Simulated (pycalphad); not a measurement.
Source of the numbers: pycalphad with the COST 507 light-alloy database (1999); pressure 1 atm. The data set is of 1999 and partly superseded.

## Sn-85.2Al (at.%): equilibrium cooling sequence

| T (°C) | phases above | phases below |
|---|---|---|
| 604.1 | liquid | fcc + liquid |
| 228.8 | fcc + liquid | bct (Sn) + fcc |

Changes were sought between steps of 50 K, so a narrower field can be missed.
